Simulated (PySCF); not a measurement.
Computed shifts of a molecule C₂H₃ClO₂Si, PySCF with PBE0/pcSseg-1, GIAO, gas phase, atoms alike by connectivity averaged where their shifts nearly agree, in ppm (number of nuclei): ²⁹Si: -1.0 (1). ¹³C: 141.9 (2). ¹H: 7.08 (2), 6.07 (1). References: ³⁵Cl against HCl (σ = 945.9 ppm); ²⁹Si against TMS (σ = 352.7 ppm); ¹⁷O against H2O (σ = 334.2 ppm); ¹³C against TMS (σ = 186.3 ppm); ¹H against TMS (σ = 31.56 ppm), references at their B3LYP-D3(BJ)/def2-TZVP geometries, non-relativistic (without spin–orbit terms, shifts of atoms bonded to Cl or Br come out too high). The structure is a stationary point at B3LYP-D3(BJ)/def2-SVP. The values are those of a single conformer.

Problem. Which molecule gave these data?
(A) C=C1O[SiH](Cl)O1
(B) C#C[Si](O)(O)Cl
(C) Cl[SiH]1OC=CO1
(D) O[Si@]1(Cl)C=CO1

Solution. C, Cl[SiH]1OC=CO1
